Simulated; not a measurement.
# Worked example: self-consistent single point of TiNbB₂ (P1, 4 atoms in the cell) in the unnamed code

Level of theory: LDA (PW92), PAW files made with PBE (plane waves; the unnamed code).

Input:

Input for the unnamed code:
```yaml
# TiNbB2
crystal:
  lattice:
    - [3.100460, 0.000000, 0.000000]
    - [0.000000, 1.648385, 4.332095]
    - [0.000000, -1.648385, 4.332095]
  atoms:
    - { symbol: Ti, position_ang: [-0.051319, -0.111536, 1.299351] }
    - { symbol: Nb, position_ang: [1.601617, -0.053896, 7.313356] }
    - { symbol: B, position_ang: [1.509078, 0.031224, 4.839998] }
    - { symbol: B, position_ang: [0.041084, 0.134208, 3.875579] }
kpoints:
  mp_grid:
    grid: [7, 7, 7]
hamiltonian:
  xc: lda
  pseudopotentials:
    paw: { folder: ./paw }
    kind: paw
scf:
  occupations:
    method: gaussian
    width: 0.272
output:
  forces: true
  eigenvalues: true
  stress: true
```

Output, abridged:

```
WARN basis.ecutwfc = 420 eV, the default
Pseudopotentials: kind: paw
Pseudopotential: Ti, paw, valence charge 12
Pseudopotential: Nb, paw, valence charge 13
Pseudopotential: B, paw, valence charge 3
Crystal: 4 atoms, lattice volume = 44.281 Å³
Basis set: ecut = 420 eV, 861 PW (Γ)
Bands: 20, of which v1, the nominal top of the filled ones, is band 16 counted from 1 (15 counted from 0)
Symmetry: 1 space group operations
Space group: P1 (ITA 1), of the structure as read, at distance tolerance 3.5e-5 Å
k-points: 172 of 343 (time reversal used)
PAW frozen core: Ti, regenerated for the run's functional, and the local potential with it
PAW frozen core: Nb, regenerated for the run's functional, and the local potential with it
PAW frozen core: B, regenerated for the run's functional, and the local potential with it
Initial density: superposition of atomic densities (chi_scale 0.1, normalization cell, long waves kept (reshape's long-wave potential 0.00 eV rms))
Initial wavefunctions: pseudopotential atomic-orbital guess
Eigensolver: davidson
Functional: x = slater, c = lda
SCF iter   1: F=—  HF=-7198.410254 eV  |F-HF|=—  |Δ(HF+E_count)|=         —  Δρ=1.10e-1  dr2=1.12e1  ethr=3.10e-3  ⟨swp⟩=4.1  Hψ=13280  notcnv=0
all-band conjugate gradients solve this SCF's bands
preconditioner: auto → Kerker (q_TF=auto, 2.571 Å⁻¹)
SCF iter   2: F=—  HF=-7196.172459 eV  |F-HF|=—  |Δ(HF+E_count)|=    2.24e0  Δρ=5.60e-2  dr2=2.81e0  ethr=3.10e-3  ⟨swp⟩=2.0  Hψ=7351  notcnv=0  defer=5
SCF iter   3: F=—  HF=-7195.507433 eV  |F-HF|=—  |Δ(HF+E_count)|=   6.65e-1  Δρ=1.03e-2  dr2=6.30e-2  ethr=3.10e-3  ⟨swp⟩=3.2  Hψ=6626  notcnv=0  defer=5
SCF iter   4: F=—  HF=-7195.499543 eV  |F-HF|=—  |Δ(HF+E_count)|=   7.89e-3  Δρ=3.26e-3  dr2=7.74e-3  ethr=2.03e-4  ⟨swp⟩=2.4  Hψ=6667  notcnv=0  defer=3
SCF iter   5: F=—  HF=-7195.498382 eV  |F-HF|=—  |Δ(HF+E_count)|=   1.16e-3  Δρ=1.17e-3  dr2=1.22e-3  ethr=2.50e-5  ⟨swp⟩=1.3  Hψ=3498  notcnv=0  defer=3
SCF iter   6: F=—  HF=-7195.498172 eV  |F-HF|=—  |Δ(HF+E_count)|=   2.10e-4  Δρ=9.87e-5  dr2=6.67e-6  ethr=3.95e-6  ⟨swp⟩=2.0  Hψ=4357  notcnv=0  defer=3
SCF iter   7: F=—  HF=-7195.498171 eV  |F-HF|=—  |Δ(HF+E_count)|=   1.05e-6  Δρ=2.75e-5  dr2=5.12e-7  ethr=2.15e-8  ⟨swp⟩=2.1  Hψ=4902  notcnv=0  defer=3
SCF iter   8: F=-7195.498171 eV  HF=-7195.498171 eV  |F-HF|=4.00e-8  |Δ(HF+E_count)|=   1.18e-7  Δρ=7.37e-6  dr2=4.62e-8  ethr=3.23e-10  ⟨swp⟩=6.1  Hψ=15274  notcnv=0
SCF 1 converged in 8 iterations: F = -7195.498171 eV  dr2 = 4.62e-8
SCF converged after 8 iterations
Free energy (F): -7195.498171 eV
Harris-Foulkes:  -7195.498171 eV  (|F-HF|=4.00e-8)
Internal energy: -7195.438605 eV  (E = F + TS)
E sigma→0 (E₀):  -7195.468388 eV
Entropy (-TS):   -0.059566 eV (-14.892 meV/atom)
Fermi energy:    15.304822 eV
--- Per-component energies (eV) ---
  E_band       = -174.120435
  E_kinetic    = 753.672026
  E_local      = -1527.963229  (includes V_loc(G=0)·N_el)
  E_nonlocal   = 179.208997
  E_hartree    = 573.352098
  E_xc         = -347.153414
  E_vxc        = -425.109520  (∫ρ·V_xc dr)
  E_paw        = -4111.152401  (= ΣΔE_a)
  E_vpaw       = -300.627594  (= ΣTr[D̂ρ^β])
  E_aug_tail   = -0.000026  (compensation charges beyond the density's cutoff)
  E_ewald      = -2716.245968
  E_core_change = 0.843313  (= ΣΔE_core)
  E_smearing   = -0.059566  (= −TS)
  E_closure    = 0.000000  (closes the sum)
  Σ components = -7195.498171   (vs F -7195.498171, Δ=0.00e0)
--- Forces (eV/Å), atoms counted from 1 ---
  atom   1  Ti     0.69787941     1.56193237    -0.76210289
  atom   2  Nb    -0.75748932     0.98309935     1.57862785
  atom   3  B      0.61696857    -0.76126821    -0.37349669
  atom   4  B     -0.55737027    -1.78375641    -0.44295611
  max |Σ_I F_I| component: 7.22e-5 eV/Å
--- Stress (GPa, compression-positive) ---
       -7.373417       0.213524       1.057144
        0.213523     -10.644909       0.194810
        1.057144       0.194809      -7.045473
  P = ⅓ Tr σ = -8.3546 GPa (-83.546 kbar)
  The stress holds the Pulay correction. Without it, at fixed plane waves, as pw.x and ABINIT print it: P = -8.4406 GPa
--- Band table (eV; the first three rows and the last of 172) ---
  k-point 0: bands = ["-40.3138", "-38.8674", "-16.9801", "-16.9198", "-16.7799", "-15.0245", "-14.9532", "-14.7601", "4.3967", "9.6178", "12.6009", "12.8200", "13.1115", "13.4262", "15.5473", "16.1801", "16.7896", "17.1396", "18.2803", "18.5968"]
  k-point 1: bands = ["-40.3104", "-38.8650", "-16.9763", "-16.9489", "-16.7746", "-15.0364", "-14.9909", "-14.7584", "4.6650", "9.8131", "11.5795", "12.8892", "13.2116", "14.0246", "15.8510", "16.0567", "16.2857", "16.6758", "17.9391", "18.9558"]
  k-point 2: bands = ["-40.3027", "-38.8596", "-17.0203", "-16.9629", "-16.7627", "-15.1288", "-15.0054", "-14.7544", "5.2999", "9.9427", "11.0649", "12.8855", "13.0814", "14.0716", "15.6040", "15.8348", "16.3329", "16.8243", "17.5148", "18.8171"]
  k-point 171: bands = ["-40.2866", "-38.8340", "-17.0005", "-16.9299", "-16.8843", "-15.2183", "-15.0085", "-14.9152", "6.7214", "8.2147", "11.6550", "12.5416", "13.1524", "13.6733", "14.3291", "14.5917", "17.6065", "18.3908", "18.5276", "18.8464"]
```

The run converged in 8 iterations.

The starting cell comes from a database of computed structures (which also holds hypothetical and non-ambient phases and stackings), without a prior relaxation at this level. Its atoms were displaced at random from the sites of space group no. 38. Spin polarisation is off. With a pressure of about -8 GPa the cell is away from its equilibrium volume at this level. Forces in this geometry exceed 1 eV/Å. The unnamed code's pressure includes its estimate of the finite-basis (Pulay) stress.
